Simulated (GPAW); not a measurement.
# Worked example: self-consistent single point of LaCO (P1, 6 atoms in the cell) in GPAW

Computed with LDA (Perdew-Wang 92), GPAW PAW datasets LDA (gpaw-data 1.0.1) (plane waves; GPAW 25.7.0).

Input as run:

```python
from ase import Atoms
from ase.units import GPa
from gpaw import GPAW

atoms = Atoms(['La', 'La', 'C', 'C', 'O', 'O'],
              cell=[[3.545570, -2.005575, 0.000000],
                    [3.545570, 2.005575, 0.000000],
                    [-0.680263, 0.000000, 7.335796]],
              positions=[[1.986330, 0.033644, 2.103224],
                         [4.394152, -0.017785, 5.137515],
                         [-0.328747, 0.136909, 6.824051],
                         [6.767458, -0.059261, 0.565641],
                         [4.432465, -0.109807, 2.753623],
                         [1.980974, 0.016301, 4.623327]],
              pbc=True)

calc = GPAW(mode={'name': 'pw', 'ecut': 950},
            xc='LDA',
            kpts={'size': (6, 6, 3), 'gamma': True},
            occupations={'name': 'fixed-uniform'},
            nbands=-6,
            convergence={'density': 1e-05, 'bands': -4},
            symmetry={'symmorphic': False, 'tolerance': 0.0005},
            maxiter=150,
            txt='-')

atoms.calc = calc

energy = atoms.get_potential_energy()
print('Energy (eV):', round(energy, 6))
forces = atoms.get_forces()
print('Forces (eV/Ang):')
print(forces.round(5))
stress = atoms.get_stress()
print('Stress (GPa, Voigt):', (stress / GPa).round(4))
```

The program printed (abridged):

```
Input parameters:
  convergence: {bands: -4,
                density: 1e-05}
  kpts: {gamma: True,
         size: (6, 6, 3)}
  maxiter: 150
  mode: {ecut: 950,
         name: pw}
  nbands: -6
  occupations: {name: fixed-uniform}
  symmetry: {symmorphic: False,
             tolerance: 0.0005}

species:
  La:
    name: Lanthanum
    Z: 57.0
    valence: 11
    core: 46
    charge: 0.0
    file: La.LDA.gz

    # Using partial waves for La as LCAO basis

  C:
    name: Carbon
    Z: 6.0
    valence: 4
    core: 2
    charge: 0.0
    file: C.LDA.gz

    # Using partial waves for C as LCAO basis

  O:
    name: Oxygen
    Z: 8.0
    valence: 6
    core: 2
    charge: 0.0
    file: O.LDA.gz

    # Using partial waves for O as LCAO basis

Reference energy: -467970.667034  # eV

Spin-paired calculation

Convergence criteria:
 Maximum [total energy] change in last 3 cyles: 0.0005 eV / valence electron
 Maximum integral of absolute [dens]ity change: 1e-05 electrons / valence electron
 Maximum integral of absolute [eigenst]ate change: 4e-08 eV^2 / valence electron
 Maximum number of scf [iter]ations: 150

Symmetries present (total): 1
Symmetries with fractional translations: 0
108 k-points: 6 x 6 x 3 Monkhorst-Pack grid + [1/12,1/12,0.000000]
56 k-points in the irreducible part of the Brillouin zone
       k-points in crystal coordinates                weights
   0:     0.00000000    0.00000000    0.00000000          1/108
   1:     0.00000000    0.00000000    0.33333333          2/108
   2:     0.00000000    0.16666667   -0.33333333          2/108
   [... 7 lines left out ...]
          ...
  55:     0.50000000    0.50000000    0.33333333          2/108

Wave functions: Plane wave expansion
  Cutoff energy: 950.000 eV
  Number of coefficients (min, max): 6906, 6956
  Pulay-stress correction: 0.000000 eV/Ang^3 (de/decut=0.000000)

Occupation numbers: # Uniform distribution of occupation numbers

Eigensolver

Densities:
  Coarse grid: 30*30*54 grid
  Fine grid: 60*60*108 grid
  Total Charge: 0.000000

Density mixing:
  Method: separate
  Backend: pulay
  Linear mixing parameter: 0.05
  old densities: 5
  Damping of long wavelength oscillations: 50

Hamiltonian:
  XC and Coulomb potentials evaluated on a 60*60*108 grid
  External potential:
    NoExternalPotential

Number of atoms: 6
Number of atomic orbitals: 56
Number of bands in calculation: 27
Number of valence electrons: 42
Bands to converge: 23

Density initialized from atomic densities
  27 bands from LCAO basis set

Atomic positions and initial magnetic moments

Positions:
   0 La     1.986330    0.033644    2.103224    ( 0.0000,  0.0000,  0.0000)
   1 La     4.394152   -0.017785    5.137515    ( 0.0000,  0.0000,  0.0000)
   2 C     -0.328747    0.136909    6.824051    ( 0.0000,  0.0000,  0.0000)
   3 C      6.767458   -0.059261    0.565641    ( 0.0000,  0.0000,  0.0000)
   4 O      4.432465   -0.109807    2.753623    ( 0.0000,  0.0000,  0.0000)
   5 O      1.980974    0.016301    4.623327    ( 0.0000,  0.0000,  0.0000)

Unit cell:
           periodic     x           y           z      points  spacing
  1. axis:    yes    3.545570   -2.005575    0.000000    30     0.1163
  2. axis:    yes    3.545570    2.005575    0.000000    30     0.1163
  3. axis:    yes   -0.680263    0.000000    7.335796    54     0.1358

  Lengths:   4.073499   4.073499   7.367270
  Angles:   94.609778  94.609778  58.989913

Effective grid spacing dv^(1/3) = 0.1290

     iter     time        total  log10-change:
                         energy   eigst   dens
iter:   1 --:--:--   -59.409559   +1.06
iter:   2 --:--:--   -58.028864   +0.05  -0.87
iter:   3 --:--:--   -53.644138   +0.90  -0.91
iter:   4 --:--:--   -54.045602   +0.39  -1.25
iter:   5 --:--:--   -54.728175   -0.07  -1.29
iter:   6 --:--:--   -54.135435   +0.51  -1.23
   [... 3 lines left out ...]
iter:  10 --:--:--   -54.014969   -0.51  -2.12
iter:  11 --:--:--   -54.080065   -0.67  -2.16
iter:  12 --:--:--   -54.086354   -1.20  -2.01
iter:  13 --:--:--   -54.008781   -0.91  -1.99
iter:  14 --:--:--   -54.025077   -1.02  -2.59
iter:  15 --:--:--   -54.025656c  -1.54  -2.51
iter:  16 --:--:--   -54.024861c  -2.08  -2.54
iter:  17 --:--:--   -54.023108c  -1.49  -2.55
iter:  18 --:--:--   -54.023407c  -2.05  -2.83
iter:  19 --:--:--   -54.024797c  -2.28  -2.80
iter:  20 --:--:--   -54.024328c  -2.56  -2.70
   [... 23 lines left out ...]
iter:  44 --:--:--   -54.021226c  -4.31  -4.19
iter:  45 --:--:--   -54.021221c  -4.54  -4.05
iter:  46 --:--:--   -54.021219c  -4.87  -4.28
iter:  47 --:--:--   -54.021219c  -4.78  -4.47
iter:  48 --:--:--   -54.021219c  -5.02  -4.67
iter:  49 --:--:--   -54.021219c  -5.11  -5.16c
iter:  50 --:--:--   -54.021219c  -5.16  -5.19c
iter:  51 --:--:--   -54.021219c  -5.17  -5.18c
iter:  52 --:--:--   -54.021219c  -5.31  -4.88
iter:  53 --:--:--   -54.021219c  -5.32  -5.03c
iter:  54 --:--:--   -54.021219c  -5.46  -5.08c
iter:  55 --:--:--   -54.021219c  -5.51  -5.25c
iter:  56 --:--:--   -54.021219c  -5.57  -5.57c
iter:  57 --:--:--   -54.021219c  -5.68  -5.39c
iter:  58 --:--:--   -54.021219c  -5.76  -6.02c
   [... 17 lines left out ...]
iter:  76 --:--:--   -54.021219c  -7.04  -7.32c
iter:  77 --:--:--   -54.021219c  -7.13  -7.51c
iter:  78 --:--:--   -54.021219c  -7.23  -7.54c
iter:  79 --:--:--   -54.021219c  -7.33  -7.57c
iter:  80 --:--:--   -54.021219c  -7.39  -7.55c
iter:  81 --:--:--   -54.021219c  -7.50c -7.86c

Converged after 81 iterations.

Dipole moment: (0.955103, -0.651465, 0.615186) |e|*Ang

Energy contributions relative to reference atoms: (reference = -467970.667034)

Kinetic:        +54.229447
Potential:      -55.301425
External:        +0.000000
XC:             -52.399509
Entropy (-ST):   +0.000000
Local:           -0.549732
SIC:             +0.000000
--------------------------
Free energy:    -54.021219
Extrapolated:   -54.021219

Showing only first 2 kpts
 Kpt  Band  Eigenvalues  Occupancy
  0    19      5.46730    2.00000
  0    20      5.56172    2.00000
  0    21      8.72937    0.00000
  0    22      9.90038    0.00000

  1    19      5.56670    2.00000
  1    20      5.82648    2.00000
  1    21      8.71806    0.00000
  1    22      9.87338    0.00000

Fermi level: 7.25526

Gap: 2.721 eV
Transition (v -> c):
  (s=0, k=2, n=20, [0.00, 0.17, -0.33]) -> (s=0, k=46, n=21, [0.50, 0.00, 0.00])
Direct/indirect transitions are different
Direct gap: 2.892 eV
Transition at: (s=0, k=1, n=20, [0.00, 0.00, 0.33])
Energy (eV): -54.021219

Forces in eV/Ang:
  0 La    0.47722   -0.61060    0.21700
  1 La   -0.24459    0.17102    0.44365
  2 C    -1.35445   -0.54116    1.81259
  3 C     1.22115    0.37965   -1.91931
  4 O    -0.54987    0.73846    0.15409
  5 O     0.45053   -0.13738   -0.70803

Stress tensor:
     0.043380     0.005403    -0.009444
     0.005403     0.023296    -0.000046
    -0.009444    -0.000046     0.050337
Stress (GPa, Voigt): [ 6.9503e+00  3.7324e+00  8.0648e+00 -7.4000e-03 -1.5131e+00  8.6560e-01]
```

The run converged in 81 iterations. GPAW prints stress with tension positive.

At such cutoffs GPAW's stress carries a finite-basis (Pulay) error, which enters relaxed cells too; its log prints stress with tension positive.

The starting cell comes from a database of computed structures (which also holds hypothetical and non-ambient phases and stackings), without a prior relaxation at this level. Its atoms were displaced at random from the sites of space group no. 12. Forces in this geometry exceed 1 eV/Å.

Cost on one core of a shared machine: roughly 10 min.
